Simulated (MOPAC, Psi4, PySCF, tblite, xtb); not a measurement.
Dimer CH4S ··· Na+ (SMILES CS and [Na+]) (charge +1) at R = 3.55 Å between the centres of mass, closest contact 3.27 Å (lowest of the rigid-body minima from ten starts at GFN2-xTB). Geometry in Å and degrees:

```
C
H 1 1.0879
H 1 1.0879 2 110.35
H 1 1.0886 2 108.79 3 119.28
S 1 1.8231 2 111.32 4 116.59
H 5 1.3428 1 97.07 2 61.78
Na 5 3.2653 6 105.50 1 -117.32
```

GFN2-xTB (tblite); SAPT0/jun-cc-pVDZ, all electrons correlated (Psi4); PBE0/def2-TZVP, counterpoise-corrected (Psi4); PBE0-D3(BJ)/def2-TZVP, counterpoise-corrected (Psi4); PBE/def2-TZVP, counterpoise-corrected (Psi4); PBE-D3(BJ)/def2-TZVP, counterpoise-corrected (Psi4); HF/aug-cc-pVTZ, counterpoise-corrected (Psi4); MP2/aug-cc-pVTZ = DF-MP2/aug-cc-pVTZ, all electrons correlated, counterpoise-corrected in Psi4; SCS-MP2/aug-cc-pVTZ = DF-SCS-MP2/aug-cc-pVTZ, all electrons correlated, counterpoise-corrected (Psi4); PM7, restricted, heats of formation (MOPAC); PM6, restricted, heats of formation (MOPAC); GFN1-xTB (xtb); RKS-B3LYP/6-31G* = PySCF with restricted B3LYP/6-31G*, spherical d, no counterpoise correction; RHF/LANL2DZ = restricted Hartree-Fock/LANL2DZ, with its core potentials past Ne, no counterpoise correction in PySCF; RKS-B3LYP/LANL2DZ = restricted B3LYP/LANL2DZ, with its core potentials past Ne, no counterpoise correction run with PySCF; RMP2/6-31G* = restricted MP2 (frozen core)/6-31G*, spherical d, no counterpoise correction run with PySCF 2.14.0.

What interaction energy does each level give?


```csv
method,E_int / kcal/mol
GFN2-xTB,-25.83
GFN1-xTB,-19.84
PBE-D3(BJ)/def2-TZVP,-18.48
PM7,-18.11
PBE0-D3(BJ)/def2-TZVP,-17.93
RKS-B3LYP/6-31G*,-17.69
RMP2/6-31G*,-17.33
PBE/def2-TZVP,-17.23
PBE0/def2-TZVP,-16.63
RKS-B3LYP/LANL2DZ,-16.08
RHF/LANL2DZ,-15.91
HF/aug-cc-pVTZ,-15.84
SAPT0/jun-cc-pVDZ,-15.53
MP2/aug-cc-pVTZ,-15.39
SCS-MP2/aug-cc-pVTZ,-15.35
PM6,-10.40
```
